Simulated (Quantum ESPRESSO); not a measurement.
## How field gradients follow strain in K₃BiCl₆ (Fm-3m)

```xyz
10
Lattice="0.0000 5.6205 5.6205 5.6205 0.0000 5.6205 5.6205 5.6205 0.0000" Properties=species:S:1:pos:R:3 pbc="T T T"
K      8.4307     8.4307     8.4307
K      2.8102     2.8102     2.8102
K      5.6205     5.6205     5.6205
Bi     0.0000     0.0000     0.0000
Cl     2.6886     5.6205     5.6205
Cl     8.5524     5.6205     5.6205
Cl     5.6205     2.6886     5.6205
Cl     5.6205     8.5524     5.6205
Cl     5.6205     5.6205     2.6886
Cl     5.6205     5.6205     8.5524
```
The geometry is a computed Materials Project entry, not a measured one. It is K3BiCl6 in Fm-3m; whether this form has been observed was not checked. Stability against distortions was not tested.

Isotropic strain: all lattice vectors are scaled together, so the volume changes by about three times as much; fractional positions kept.

Method: field gradients by PBE PAW (JTH datasets; density from pw.x of a modified build of Quantum ESPRESSO, gradients reconstructed from it by a script), 25 Ha, k-mesh 4×4×4 through Γ. Values are those of the named site's first atom. Cores are frozen. Against all-electron runs on small test molecules, this scheme's |Vzz| missed by +10 % on K, −3 to −9 % on Cl. Bi had no test against all-electron runs. Spin–orbit coupling is left out, a limit on Bi. The structure is static (0 K, no zero-point motion).

Unchanged cell: Vzz Cl (a.u.) = 0.803.

### Question
How do these values move along the path (lattice scale factor: 0.98, 1.02)?

### Answer
```json
[
 {"lattice scale factor": "0.98", "Vzz Cl (a.u.)": "0.710"},
 {"lattice scale factor": "1", "Vzz Cl (a.u.)": "0.803"},
 {"lattice scale factor": "1.02", "Vzz Cl (a.u.)": "0.890"}
]
```
